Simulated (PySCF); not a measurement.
CH6FGaO, neutral, multiplicity 1. Atoms are numbered in the order given.

```xyz
10

Ga    -0.8356     0.0574    -0.0756
H     -1.3230    -0.0358     1.4086
H     -1.4610    -0.5517    -1.3796
F      0.1452     1.5262    -0.3952
C      2.0171    -0.5501     0.7063
O      0.9109    -1.1366    -0.0167
H      2.8955    -1.2059     0.6247
H      1.6961    -0.4923     1.7532
H      2.2226     0.4604     0.3278
H      1.1773    -1.2978    -0.9372
```

Geometry optimised at TPSSh-D3(BJ)/def2-SVP. The structure was generated by enumeration; whether it is a known compound was not checked.

All values below come from PBE/pcSseg-1 (PySCF).

GIAO shieldings, no solvent; atoms alike by connectivity are averaged. δ = σ(ref) − σ: ¹H against TMS (σ = 31.49 ppm); ¹⁹F against CFCl3 (σ = 133.6 ppm); ¹³C against TMS (σ = 182.0 ppm); ¹⁷O against H2O (σ = 334.3 ppm), references at their B3LYP-D3(BJ)/def2-TZVP geometries, non-relativistic.

```json
[
 {"atoms": "H2, H3", "nucleus": "¹H", "count": "2", "δ (ppm)": "5.24"},
 {"atoms": "H7, H8, H9", "nucleus": "¹H", "count": "3", "δ (ppm)": "[?]"},
 {"atoms": "H10", "nucleus": "¹H", "count": "1", "δ (ppm)": "1.75"},
 {"atoms": "F4", "nucleus": "¹⁹F", "count": "1", "δ (ppm)": "-209.5"},
 {"atoms": "C5", "nucleus": "¹³C", "count": "1", "δ (ppm)": "[?]"},
 {"atoms": "O6", "nucleus": "¹⁷O", "count": "1", "δ (ppm)": "[?]"}
]
```

Problem. What belongs in the gaps? (The exact figures need the calculation; the answer reports its results.)

Solution. 
- C5, δ (ppm): 59.0
- O6, δ (ppm): 36.8
- H7, H8, H9, δ (ppm): 4.25
